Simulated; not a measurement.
Final energies of [C6H18SbSi2]+ in kcal/mol relative to the state "triplet", each level at its own relaxed geometry (unnamed code in def2-SVP with def2 ECPs; open shells unrestricted; singlets unrestricted at PBE, unrestricted at r2SCAN, unrestricted at PBE0). These are local relaxations, not a global search.

A dagger marks a broken-symmetry M_S = 0 solution, which mixes the singlet with higher spin states; where it is the zero, the whole column rests on it.

The multiplicity alone is fixed; the levels may sit in different spatial states of the open shells.

The structure taken as zero, at PBE0/def2-SVP with def2 ECPs:

```xyz
27

C     -2.4819     1.3846     0.6996
Si    -2.4791    -0.3789     0.0835
C     -3.4755    -0.6496    -1.4682
C     -2.7791    -1.6520     1.4126
Sb     0.0407    -0.7898    -0.6905
Si     2.4891     0.1752    -0.2545
C      3.4609    -0.4018    -1.7364
C      3.0247    -0.5976     1.3568
C      2.2453     2.0247    -0.1697
H     -3.5097     1.6191     1.0299
H     -1.8166     1.5298     1.5636
H     -2.2143     2.1044    -0.0880
H     -3.3663    -1.6722    -1.8587
H     -3.2155     0.0655    -2.2625
H     -4.5406    -0.5009    -1.2186
H     -2.1168    -1.5175     2.2803
H     -3.8194    -1.5352     1.7643
H     -2.6691    -2.6794     1.0353
H      3.0646     0.0031    -2.6792
H      3.4998    -1.4990    -1.8071
H      4.4976    -0.0383    -1.6256
H      3.0612    -1.6955     1.2992
H      4.0461    -0.2406     1.5783
H      2.3804    -0.3048     2.1987
H      1.8504     2.4370    -1.1098
H      3.2344     2.4837     0.0069
H      1.5885     2.3258     0.6598
```
Charge +1, spin multiplicity 3.

Some of these ends are very flat (a mode under 20 cm⁻¹), so their symmetry is not resolved and earns no star.

```json
[
 {"state": "triplet", "ends at PBE0 as": "bonds of the start (C1)", "PBE": "0.0", "r2SCAN": "0.0", "PBE0": "0.0"},
 {"state": "singlet", "ends at PBE0 as": "bonds of the start (C2)", "PBE": "2.1†", "r2SCAN": "4.0†", "PBE0": "3.5†"}
]
```

Spin–orbit coupling is left out, which matters for heavy atoms.
singlet at PBE0: With <S²> = 0.63, this M_S = 0 solution mixes singlet and triplet and is not a pure singlet.
